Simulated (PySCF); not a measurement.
Gas-phase reaction: 3 H₃SiOH + 6 SiH = 3 Si₂H₆ + Si₃O₃

Computed with PySCF and rigid-rotor harmonic-oscillator thermochemistry at 1 bar. † marks an energy on the PBE0/def2-TZVP geometry and frequencies. CCSD(T) freezes the core. Open shells (unrestricted): SiH (multiplicity 2); the rest are closed-shell singlets. Spin-orbit splitting is ignored; it lowers the true energy and changes the entropy of SiH. H₃SiOH, Si₃O₃: computed as isolated molecules; such fragments, hydroxides, amides, oligomers or adducts are transient or little studied in the gas. CCSD(T) isn't extrapolated to the basis-set limit. Warning, large T1 diagnostic: SiH (CCSD(T)/def2-TZVPP†).

PBE0/def2-SVP† gives ΔH°(298 K) = -1898 kJ.

**Question.** What do CCSD(T)/def2-TZVPP†, r2SCAN/def2-TZVP†, CCSD(T)/def2-SVP† give?

**Answer.** CCSD(T)/def2-TZVPP†: -1862 kJ; r2SCAN/def2-TZVP†: -1959 kJ; CCSD(T)/def2-SVP†: -1783 kJ. For scale, ΔH°(298 K) is -1898 kJ at this level, -1951 kJ at ωB97M-V/def2-TZVP†, and runs from -2173 to -1546 kJ over the 19 levels computed.
